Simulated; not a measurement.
## Computed paths: interstitial H in amorphous Si30O12N32 (a melt-quenched model of 74 atoms), charge state -1

Defect: interstitial H in amorphous Si30O12N32 (a melt-quenched model of 74 atoms), charge state -1. All values below come from PBE, PAW (plane waves to 420 eV).

74-site cell at the glass model's own volume, the Γ point alone, smearing 0.01 eV, spin-restricted, no finite-size correction. Energies are static. This is one neighbourhood of one small, fast-quenched model, and the added charge may sit on a native defect of the glass. The charge state is imposed; whether it is stable for some Fermi level was not computed. Sites that were not tried may lie lower.

Barriers: single points on a 2×2×2 k-point mesh shifted by half a step at the bands' geometries.

```tsv
Route	Start site over the lowest site run (eV)	Hop (Å)	Forward barrier (eV)	Backward barrier (eV)	Neighbours at the start	Neighbours at the saddle	Saddle order	Forward, on the band's own sampling (eV)
several atoms move together, H the farthest	0.00	3.73	2.43	2.14	N at 1.04 Å	N at 1.51; O at 1.16; Si at 1.88 Å	not checked	2.41
```

Paths come from climbing-image nudged elastic band runs.  

The whole set of runs took roughly 1.4 core-hours.
